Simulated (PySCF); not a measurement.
Lowest triplet excitation (TDA) (eV) of eight silicon and germanium compounds: TDA-PBE beside TDA-B3LYP, computed with PySCF for isolated molecules in the bases named; differences from unrounded values. The eight are the first of their class met in an unordered collection, after screening for sound electronic states; none was chosen by its value. Each molecule has one DFT geometry for both levels.

```json
[
 {"molecule": "Ge(H)2(F)(Et) (C₂H₇FGe), SMILES C[CH2][GeH2][F]", "basis": "def2-SVPD", "TDA-B3LYP": "6.76", "TDA-PBE": "6.30", "difference": "-0.47"},
 {"molecule": "C2H7NSi2, SMILES C1=C[Si@H]([SiH2]1)N", "basis": "def2-SVPD", "TDA-B3LYP": "4.22", "TDA-PBE": "3.92", "difference": "-0.30"},
 {"molecule": "C4H11NSi, SMILES C(=C\\[SiH3])(/C)CN", "basis": "def2-SVPD", "TDA-B3LYP": "4.01", "TDA-PBE": "3.99", "difference": "-0.02"},
 {"molecule": "C₂H₅ClO₂Si, SMILES C=C(Cl)[SiH](O)O", "basis": "def2-SVPD", "TDA-B3LYP": "4.00", "TDA-PBE": "3.99", "difference": "-0.01"},
 {"molecule": "CH7NOSi2, SMILES C1N[SiH2]O[SiH2]1", "basis": "def2-SVPD", "TDA-B3LYP": "5.41", "TDA-PBE": "4.72", "difference": "-0.69"},
 {"molecule": "C3H6O2Si, SMILES C[C@H]1O[SiH2]C1=O", "basis": "def2-SVPD", "TDA-B3LYP": "2.65", "TDA-PBE": "2.51", "difference": "-0.14"},
 {"molecule": "CH₅F₃Si₂, SMILES FC([SiH3])(F)[SiH2]F", "basis": "def2-SVPD", "TDA-B3LYP": "5.64", "TDA-PBE": "4.98", "difference": "-0.66"},
 {"molecule": "C₃H₁₁FSi₂, SMILES C(C)([SiH2][SiH2]F)C", "basis": "def2-SVPD", "TDA-B3LYP": "5.31", "TDA-PBE": "4.90", "difference": "-0.41"}
]
```

TDA-PBE lies below TDA-B3LYP in 8 and above it in 0 of the eight; the mean signed difference is -0.34 and the largest -0.69 eV.
